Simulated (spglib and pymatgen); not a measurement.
Space group Pnma (No. 62); a = 7.449 Å, b = 6.488 Å, c = 7.835 Å, α = 90.00°, β = 90.00°, γ = 90.00°

```
atom  site  symmetry       x       y       z
----  ----  --------  ------  ------  ------
Na      4a        -1  0.0000  0.0000  0.0000
V       4c       .m.  0.1688  0.7500  0.2871
P       4c       .m.  0.1242  0.2500  0.3943
O       4c       .m.  0.4436  0.2500  0.0084
O       4c       .m.  0.1038  0.2500  0.8206
O       4c       .m.  0.2158  0.7500  0.0226
O       8d         1  0.1358  0.0590  0.2750
```

Primitive lattice vectors (Å):
```
7.4492  0.0000  0.0000
0.0000  6.4878  0.0000
0.0000  0.0000  7.8354
```

**Question.** Compute the reciprocal basis b1, b2, b3 (a_i·b_j = 2π δ_ij).

**Answer.** rows in 1/Å:
```
0.8435  0.0000  0.0000
0.0000  0.9685  0.0000
0.0000  0.0000  0.8019
```

Zone volume 0.6550 Å⁻³.

**Question.** How many irreducible k-points remain of a Γ-centred 4×4×4 mesh, with time reversal?

**Answer.** 27 of 64.

Coordinates from mp-760911 of the Materials Project (computed, not measured). (spglib and pymatgen; tolerance 0.01 Å.)
